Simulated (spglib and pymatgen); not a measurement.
Simulated powder pattern, Cu Kα, λ = 1.54184 Å (kinematic, ideal powder, no thermal factors, no anomalous dispersion; the 14 strongest lines at most, above 1 %, up to 2θ = 90°):

```
2θ (°)  I/Imax (%)
------  ----------
22.64           23
36.16           18
39.75          100
43.09           22
46.23           62
49.22           29
54.82           26
67.45           24
69.82          5.0
72.16          5.1
76.74          5.3
79.00          8.9
81.24           16
83.47           16
```

Pick the candidate that matches the pattern.
(A) Sc6InCo2, Immm (No. 71), a = 8.8864 Å, b = 8.8874 Å, c = 9.3023 Å, α = β = γ = 90.00°
(B) Sc4Co4Ge7, I4/mmm (No. 139), a = b = 13.2597 Å, c = 5.2294 Å, α = β = γ = 90.00°
(C) Sc4Co7Ge6, Im-3m (No. 229), a = b = c = 7.8544 Å, α = β = γ = 90.00°
(D) Sc6Ni16Ge7, Fm-3m (No. 225), a = b = c = 11.6309 Å, α = β = γ = 90.00°

C, Sc4Co7Ge6, Im-3m (No. 229), a = b = c = 7.8544 Å, α = β = γ = 90.00°

Other candidates: Sc6InCo2, DFT-relaxed, Materials Project mp-1209292; Sc4Co4Ge7, DFT-relaxed, Materials Project mp-1192696; Sc6Ni16Ge7, DFT-relaxed, Materials Project mp-570547.

Structure: Materials Project mp-1190179, relaxed with DFT. (spglib and pymatgen; tolerance 0.01 Å.)
